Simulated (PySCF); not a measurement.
Gas-phase reaction: PO2 + 2 H2 ⇌ P + 2 H2O

Computed with PySCF (xtb for GFN2) and rigid-rotor harmonic-oscillator thermochemistry at 1 bar. 'Table' is the NASA 1993 thermochemical table (part measured, part estimated). After a fit of one offset per element over all species, the range-separated, M06-2X, PBE0/def2-QZVP and CCSD(T)/def2-TZVPP enthalpies, where run, lie to one side of the table for PO2 (+39 kJ/mol): a fault of the table's entry, another state or a shared error of the levels is possible; this was not checked at source. † marks an energy on the PBE0/def2-TZVP geometry and frequencies; other levels use their own. MP2 and CCSD(T) freeze the core. Open shells (unrestricted): PO2 (multiplicity 2), P (multiplicity 4); the rest are closed-shell singlets. GFN2 has no spin-polarisation term. MP2 isn't extrapolated to the basis-set limit. CCSD(T) isn't extrapolated to the basis-set limit. The table's entry may be an old estimate for PO2 (not checked at source).

| level | ΔH°(298 K), kJ |
|---|---|
| table | 147.3 |
| BLYP/def2-TZVP† | 205.4 |
| CCSD(T)/def2-SVP† | (withheld) |
| GFN2-xTB | 268.5 |
| M06-2X/def2-TZVP† | 138.1 |
| MP2/def2-TZVPP† | (withheld) |
| PBE/def2-SVP | 143.0 |
| PBE0/def2-TZVP | (withheld) |
| r2SCAN/def2-TZVP† | 175.3 |
| ωB97M-V/def2-TZVP† | (withheld) |
| ωB97X-V/def2-TZVP† | 158.6 |

Problem. Complete the blanks.

Solution. 
- CCSD(T)/def2-SVP†, ΔH°(298 K), kJ: 21.7
- MP2/def2-TZVPP†, ΔH°(298 K), kJ: 113.2
- PBE0/def2-TZVP, ΔH°(298 K), kJ: 128.5
- ωB97M-V/def2-TZVP†, ΔH°(298 K), kJ: 150.4
